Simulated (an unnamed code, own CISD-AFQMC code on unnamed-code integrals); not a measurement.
AlCl2, SMILES `[Cl][Al-][Cl]` (lower singlet) (charge -1, multiplicity 1). This singlet lies 1.87 eV below the relaxed triplet at the level composite: frozen-core CCSD(T) with HF/aug-cc-pVQZ and the correlation energy extrapolated as X^-3 from aug-cc-pVTZ and aug-cc-pVQZ, plus phaseless AFQMC minus CCSD(T) in aug-cc-pVDZ // PBE0-D3(BJ)/def2-TZVPD (unnamed code), with a statistical error of ±0.01 eV.

Cartesian coordinates (Å):
SMILES: [Cl][Al-][Cl]
```xyz
3

Cl    -1.7345    -0.4962     0.0000
Al    -0.0018     0.9862     0.0000
Cl     1.7363    -0.4900     0.0000
```
Charge -1, spin multiplicity 1.

Frozen-core energies in aug-cc-pVDZ from the unnamed code at a geometry from PBE0-D3(BJ)/def2-TZVPD; the HF reference has <S^2> = 0.00 (restricted, and unstable towards unrestricted orbitals) and the T1 diagnostic is 0.013.

```csv
level,energy (Ha)
HF,-1161.10606
MP2,-1161.46479
CCSD,-1161.49663
CCSD(T),-1161.50834
```

Task: Estimate the energies of CCSDT, phaseless AFQMC, CISD trial (own CISD-AFQMC code on the unnamed code integrals; ±0.40 mHa) and CCSDT(Q), and give each level's difference from CCSDT(Q).

Result: 
```json
[
 {"level": "MP2", "energy (Ha)": "-1161.46479", "difference from CCSDT(Q) (mHa)": "45.48"},
 {"level": "CCSD", "energy (Ha)": "-1161.49663", "difference from CCSDT(Q) (mHa)": "13.63"},
 {"level": "CCSD(T)", "energy (Ha)": "-1161.50834", "difference from CCSDT(Q) (mHa)": "1.92"},
 {"level": "CCSDT", "energy (Ha)": "-1161.50927", "difference from CCSDT(Q) (mHa)": "1.00"},
 {"level": "phaseless AFQMC, CISD trial (own CISD-AFQMC code on the unnamed code integrals; ±0.40 mHa)", "energy (Ha)": "-1161.51002", "difference from CCSDT(Q) (mHa)": "0.24"},
 {"level": "CCSDT(Q)", "energy (Ha)": "-1161.51027", "difference from CCSDT(Q) (mHa)": "0.00"}
]
```
